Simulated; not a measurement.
**How far to go with the k-point mesh: BaS3 (Cmm2, 8 atoms in the cell)**

```xyz
8
Lattice="6.9728 0.0000 0.0000 0.0000 6.9728 0.0000 0.0000 0.0000 4.2287" Properties=species:S:1:pos:R:3 pbc="T T T"
Ba     3.4864     3.4864     0.0000
Ba     0.0000     0.0000     0.0000
S      4.7267     5.7325     2.0094
S      5.7325     2.2461     2.2192
S      2.2461     1.2403     2.0094
S      1.2403     4.7267     2.2192
S      3.4864     0.0000     0.9444
S      0.0000     3.4864     3.3343
```

Level of theory: LDA (PW92), default PAW files made with PBE (plane waves).

Base settings: basis.ecutwfc = 30.9 Ry; kpoints.mp_grid.grid = 4 4 6; hamiltonian.xc = lda; hamiltonian.pseudopotentials = {kind: paw} (the program's default PAW files); scf.occupations.method = fermi_dirac; scf.occupations.width = 0.0007 Ry.

The second cell is the first with its lattice scaled by 0.98.

Only quantities that move along the ladder and can be compared are tabulated.

The count of work is k-points × plane waves × bands × iterations; it is no time. 

The starting cell comes from a database of computed structures (which also holds hypothetical and non-ambient phases and stackings), without a prior relaxation at this level. Its lattice was rescaled by up to half a per cent. One atom was moved a little off its site on purpose. In the base run, with a pressure of about -4 GPa the cell is away from its equilibrium volume at this level. The program's pressure includes its estimate of the finite-basis (Pulay) stress.

```csv
kpoints.mp_grid.grid,free energy less the last step's (meV/atom),energy of the compressed cell less the first (meV/atom),pressure (GPa),largest difference of a force vector from the last step's (eV/Å),gap on the mesh (eV),count of work / last
1 1 2,128.62,-5.48,-2.16,0.351,1.187,0.0072
2 2 2,0.11,-22.28,-3.77,0.102,1.249,0.022
2 2 3,3.81,-20.45,-3.60,0.017,1.245,0.022
2 2 4,3.97,-20.52,-3.60,0.012,1.245,0.032
3 3 4,0.58,-21.17,-3.67,0.004,1.249,0.043
3 3 5,0.31,-21.24,-3.67,0.002,1.249,0.043
4 4 6,0.04,-21.30,-3.68,0.000,1.227,0.10
4 4 7,0.04,-21.30,-3.68,0.000,1.214,0.10
5 5 8,0.01,-21.32,-3.68,0.000,1.211,0.16
6 6 9,0.00,-21.32,-3.68,0.000,1.212,0.23
6 6 10,0.00,-21.32,-3.68,0.000,1.214,0.28
7 7 11,0.00,-21.32,-3.68,0.000,1.217,0.34
8 8 12,0.00,-21.32,-3.68,0.000,1.219,0.53
9 9 14,0.00,-21.32,-3.68,0.000,1.214,0.72
9 9 15,0.00,-21.32,-3.68,0.000,1.212,0.72
10 10 17,0.00,-21.32,-3.68,0.000,1.211,1.0
```

Coarsest kpoints.mp_grid.grid that holds the pressure within 0.05 GPa of the last step, with all finer ones: 3 3 4, at 0.043 of the last step's count of work; the step before is off by 0.08 GPa.

Coarsest kpoints.mp_grid.grid that holds the energy of the compressed cell less the first within 0.5 meV/atom of the last step, with all finer ones: 3 3 4, at 0.043 of the last step's count of work; the step before is off by 0.80 meV/atom.

The energy difference between the two cells stays within 1 meV/atom of the last step's from 2 2 2 on, the total only from 3 3 4 on: much of the error is common to both cells and cancels.

Two neighbours can agree and both be off: 2 2 3 and 2 2 4 differ by 0.16 meV/atom in the free energy, yet lie about 4.0 meV/atom from the last step.

Keys are those of the program.
